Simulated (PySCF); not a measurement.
Gas-phase reaction: In(CH₃)₃ + 2 C₃H₅ (allyl) = InCH₃ + 4 C₂H₄

Method: PySCF energies plus ideal-gas RRHO corrections (1 bar). S°(298 K) at PBE0/def2-TZVP differs from the NASA 1993 table for C₃H₅ (allyl) (-17 J/mol/K); whether the harmonic model or the table's entry is off was not settled. † marks an energy on the PBE0/def2-TZVP geometry and frequencies. MP2 freezes the core. Open shells (unrestricted): C₃H₅ (allyl) (multiplicity 2); the rest are closed-shell singlets. In: scalar-relativistic def2 core potential, no spin-orbit coupling. Methyl groups turn as free rotors in In(CH₃)₃. InCH₃: computed as isolated molecules; such fragments, hydroxides, amides, oligomers or adducts are transient or little studied in the gas. MP2 isn't extrapolated to the basis-set limit; its ΔH°(298 K) is -67.1 kJ in def2-SVP and -71.5 kJ in def2-TZVPP. The harmonic model lacks anharmonicity and excited electronic states, which grow with temperature; levels with a mode under 35 cm⁻¹ are left out. Soft modes under 120 cm⁻¹ make the harmonic entropy rough for In(CH₃)₃. Warning, spin contamination: C₃H₅ (allyl) (MP2/def2-SVP†, MP2/def2-TZVPP†).

ΔH° and ΔS° at 298 K: BLYP/def2-TZVP† -87 kJ, 249 J/K; M06-2X/def2-TZVP† -38 kJ, 249 J/K; MP2/def2-SVP† -67 kJ, 249 J/K; MP2/def2-TZVPP† -72 kJ, 249 J/K.

**Question.** With the heat capacities included, give log10 K (1 bar) at 600, 800, 1000, 1800, 2000 K from BLYP/def2-TZVP†, M06-2X/def2-TZVP†, MP2/def2-SVP†, MP2/def2-TZVPP†.

**Answer.** 
```json
[
 {"T (K)": "600", "BLYP/def2-TZVP†": "20.4", "M06-2X/def2-TZVP†": "16.1", "MP2/def2-SVP†": "18.6", "MP2/def2-TZVPP†": "19.0"},
 {"T (K)": "800", "BLYP/def2-TZVP†": "18.2", "M06-2X/def2-TZVP†": "15.0", "MP2/def2-SVP†": "16.9", "MP2/def2-TZVPP†": "17.2"},
 {"T (K)": "1000", "BLYP/def2-TZVP†": "16.9", "M06-2X/def2-TZVP†": "14.3", "MP2/def2-SVP†": "15.8", "MP2/def2-TZVPP†": "16.1"},
 {"T (K)": "1800", "BLYP/def2-TZVP†": "14.2", "M06-2X/def2-TZVP†": "12.8", "MP2/def2-SVP†": "13.7", "MP2/def2-TZVPP†": "13.8"},
 {"T (K)": "2000", "BLYP/def2-TZVP†": "13.9", "M06-2X/def2-TZVP†": "12.6", "MP2/def2-SVP†": "13.3", "MP2/def2-TZVPP†": "13.5"}
]
```
